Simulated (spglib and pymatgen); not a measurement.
**SrPr₃(FeO₃)₄ structure problem**

SrPr3(FeO3)4: monoclinic, a = 5.5503 Å, b = 7.8562 Å, c = 5.6114 Å, α = 90.00°, β = 90.18°, γ = 90.00°.

Problem. Give the spacings of the planes (301) and (-1 1 0) and the angle between them.

Solution. d(301) = 1.755 Å, d(-1 1 0) = 4.533 Å, angle between normals 140.9°; both lie in the zone [-1 -1 3].

Problem. Give the spacings of the planes (210) and (302) and the angle between them.

Solution. d(210) = 2.617 Å, d(302) = 1.542 Å, angle between normals 38.0°; both lie in the zone [2 -4 -3].

Problem. Give the spacings of the planes (113) and (322) and the angle between them.

Solution. d(113) = 1.728 Å, d(322) = 1.436 Å, angle between normals 37.1°; both lie in the zone [-4 7 -1].

Coordinates from mp-1218104 of the Materials Project (computed, not measured). By spglib and pymatgen, symprec 0.01 Å.
